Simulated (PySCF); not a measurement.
Gas-phase reaction: 6 CH₃SiH₃ + C₃H₃ (propargyl) → 3 SiH₄ + 3 (CH₃)₃Si

Energies from PySCF, thermal terms from the rigid-rotor harmonic-oscillator model, ideal gas at 1 bar. † marks an energy on the PBE0/def2-TZVP geometry and frequencies. Open shells (unrestricted): C₃H₃ (propargyl) (multiplicity 2), (CH₃)₃Si (multiplicity 2); the rest are closed-shell singlets. (CH₃)₃Si: computed as isolated molecules; such fragments, hydroxides, amides, oligomers or adducts are transient or little studied in the gas. The harmonic model lacks anharmonicity and excited electronic states, which grow with temperature; levels with a mode under 35 cm⁻¹ are left out. Internal rotation in CH₃SiH₃, (CH₃)₃Si is treated as a harmonic vibration of one conformer, which makes the entropy rough. Warning, spin contamination: C₃H₃ (propargyl) (HF/def2-TZVP†).

```tsv
level	ΔE electronic, kJ	ΔH°(298 K), kJ	ΔS°(298 K), J/K	ΔG°(1800 K), kJ
HF/def2-TZVP†	-38	5	-160	286
M06-2X/def2-TZVP†	-89	-45	-160	236
r2SCAN/def2-TZVP†	-91	-48	-160	234
LDA/def2-TZVP†	-119	-76	-160	206
ωB97M-V/def2-TZVP†	-47	-3	-160	278
ωB97X-V/def2-TZVP†	-59	-16	-160	265
```
ΔH° is lowest at LDA/def2-TZVP† and highest at HF/def2-TZVP†. No reference value is set beside these.
